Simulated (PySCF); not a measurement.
Input for PySCF: R-HF/3-21G on GeH4Se2 (SMILES [SeH][GeH2][SeH]), a point of a torsion scan.

```python
from pyscf import gto, scf, dft, mp
from pyscf.data.elements import chemcore

mol = gto.M(
    atom='''
    Se   -1.92654927    0.84743393   -0.06113689
    Ge   -0.23906306   -0.77351768    0.07277526
    Se    0.78451382   -0.93073648    2.17708265
    H    -1.03865788    1.92909701    0.27751670
    H     0.86837729   -0.49987290   -0.92864025
    H    -0.89074320   -2.08771147   -0.31866607
    H    -0.46572532   -0.87774437    2.88848196
    ''',
    basis='3-21g',
    charge=0, spin=0, verbose=3, max_memory=1800)
mf = scf.RHF(mol)
mf.conv_tol = 1e-8
mf.max_cycle = 100
mf.kernel()
if not mf.converged:
    mf = mf.newton().run(mf.mo_coeff, mf.mo_occ)
```

Give the final energy of this run.

-6844.6212 hartree.
